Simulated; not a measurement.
Species: C$_{6}$H$_{11}$S, charge 0, multiplicity 2. It need not be the lowest isomer of its formula. 
Geometry from a B3LYP-D3(BJ)/def2-TZVP optimisation:
SMILES: [CH]1CCCSCC1
```xyz
18

C     -0.2028    -1.7744    -0.1178
C      0.8808    -1.2477    -0.9925
C      1.7943    -0.1968    -0.3180
C      1.1652     1.1818    -0.1616
S     -0.3133     1.2926     0.8968
C     -1.5306     0.4003    -0.1242
C     -1.5263    -1.1168     0.0678
H     -0.0100    -2.6841     0.4370
H      0.4652    -0.8030    -1.9054
H      1.5126    -2.0790    -1.3151
H      2.6980    -0.0814    -0.9272
H      2.1097    -0.5695     0.6589
H      1.8779     1.8678     0.2994
H      0.9074     1.5961    -1.1399
H     -2.5053     0.8065     0.1483
H     -1.3534     0.6737    -1.1660
H     -2.2700    -1.5403    -0.6296
H     -1.9031    -1.3468     1.0685
```
Charge 0, spin multiplicity 2.

Computed values are from the program. Valence correlation only, unless marked. UHF or UKS for open shells. Spin-orbit coupling is left out. No relativistic terms. Basis-set limits of correlation are two-point, X^-3; Hartree-Fock from the larger set. [CCSD(T)-MP2]/basis is that difference in the basis named.

The atomisation energy De is 7166.0 kJ/mol at RI-MP2/CBS(cc-pV(T+d)Z,cc-pV(Q+d)Z)+[CCSD(T)-MP2]/cc-pV(T+d)Z, the total energy is -632.6533 Eh at RI-MP2/CBS(cc-pV(T+d)Z,cc-pV(Q+d)Z)+[CCSD(T)-MP2]/cc-pV(T+d)Z and the dipole moment is 1.66 D at CCSD(T)/aug-cc-pV(D+d)Z. The T1 diagnostic is 0.011 at CCSD/cc-pV(T+d)Z.
